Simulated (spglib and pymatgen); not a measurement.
Ho3Se3N: monoclinic, a = 11.5220 Å, b = 10.0854 Å, c = 12.5016 Å, α = 90.00°, β = 112.89°, γ = 90.00°.

### Question
Compute d for (3 1 -2) and (2 2 -1) and their interplanar angle.

### Answer
d(3 1 -2) = 3.499 Å, d(2 2 -1) = 3.789 Å, angle between normals 29.4°; both lie in the zone [3 -1 4].

### Question
Give the spacings of the planes (-1 3 2) and (-1 2 1) and the angle between them.

### Answer
d(-1 3 2) = 2.952 Å, d(-1 2 1) = 4.500 Å, angle between normals 12.9°; both lie in the zone [-1 -1 1].

### Question
Give the spacings of the planes (1 0 -1) and (-2 3 1) and the angle between them.

### Answer
d(1 0 -1) = 9.974 Å, d(-2 3 1) = 2.901 Å, angle between normals 117.1°; both lie in the zone [313].

Coordinates from mp-607806 of the Materials Project (computed, not measured). By spglib and pymatgen, symprec 0.01 Å.
